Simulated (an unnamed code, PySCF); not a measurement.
C-H bond dissociation enthalpy, 298 K: 6 cases among organics with oxygen, in kcal/mol. Each molecule is optimised on its own at B3LYP-D3(BJ)/def2-TZVP (unnamed code), one conformer each, not searched for the lowest. Frequencies are from the unnamed code or PySCF. Correlated levels leave the core frozen unless marked. Open shells are spin-unrestricted. No spin-orbit coupling. Non-relativistic. Rows marked 298 K are enthalpies with B3LYP-D3(BJ) harmonic zero-point and thermal terms. The column to compare with is coupled cluster with the unnamed code, a level with limits of its own, on species with small T1 and stable references: RI-MP2/CBS(cc-pVTZ,cc-pVQZ)+[CCSD(T)-MP2]/cc-pVTZ. CBS marks a two-point X^-3 extrapolation of the correlation energy; Hartree-Fock from the larger set. [CCSD(T)-MP2]/basis is that difference in the basis named.

The cases are a random draw of a share (17 cases) of this class's members that had been run, up to Cl and in the lowest spin state found, with this coupled-cluster level, T1 under 0.025 (0.045 for open shells), stable and nearly pure references and no caution of the program. Left out: atoms, ions and triplets as subjects, saddle points, species that the lists mark as multireference, runs with a caution of the program, species without sound frequencies. The levels beside PBE were drawn at random too.

```tsv
species (SMILES)	coupled cluster	difference of PBE/def2-TZVPD (unnamed code)	difference of PBE-D3(BJ)/def2-TZVPD (unnamed code + dftd3)	difference of CAM-B3LYP/def2-TZVPD (unnamed code)	difference of RPA@PBE/cc-pVQZ (unnamed code)	difference of RI-MP2/CBS(cc-pVTZ,cc-pVQZ) (unnamed code)	difference of CCSD(T)/cc-pVDZ (unnamed code)	difference of CCSD(T)/cc-pVTZ (unnamed code)
CC(C)CCO, to C[C](C)CCO + H atom	97.5	-8.0	-7.4	-4.5	-1.5	0.2	-4.6	-1.5
CCC(O)CC, to [CH2]CC(O)CC + H atom	101.9	-4.9	-4.5	-2.8	-1.9	-0.3	-4.5	-1.5
CCCCCO, to [CH2]CCCCO + H atom	102.0	-4.9	-4.5	-2.8	-2.0	-0.3	-4.4	-1.5
CCC(O)CC, to C[CH]C(O)CC + H atom	100.5	-6.6	-6.2	-3.5	-1.6	0.1	-4.0	-1.2
CCOC=O, to [CH2]COC=O + H atom	103.4	-5.0	-4.6	-2.7	-1.9	-0.3	-4.5	-1.5
CCCCC=O, to C[CH]CCC=O + H atom	99.9	-6.4	-6.0	-3.4	-1.5	0.0	-4.4	-1.4
```

```tsv
level	mean signed difference	median signed difference	mean absolute difference
PBE/def2-TZVPD (unnamed code)	-5.97	-5.70	5.97
PBE-D3(BJ)/def2-TZVPD (unnamed code + dftd3)	-5.53	-5.30	5.53
CAM-B3LYP/def2-TZVPD (unnamed code)	-3.28	-3.10	3.28
RPA@PBE/cc-pVQZ (unnamed code)	-1.73	-1.75	1.73
RI-MP2/CBS(cc-pVTZ,cc-pVQZ) (unnamed code)	-0.10	-0.15	0.20
CCSD(T)/cc-pVDZ (unnamed code)	-4.40	-4.45	4.40
CCSD(T)/cc-pVTZ (unnamed code)	-1.43	-1.50	1.43
```

PBE lies above in 0 of 6 cases and within 1 kcal/mol in 0; its mean signed difference is -5.97, the median -5.70, the mean absolute difference 5.97, and the range -8.0 to -4.9 kcal/mol.
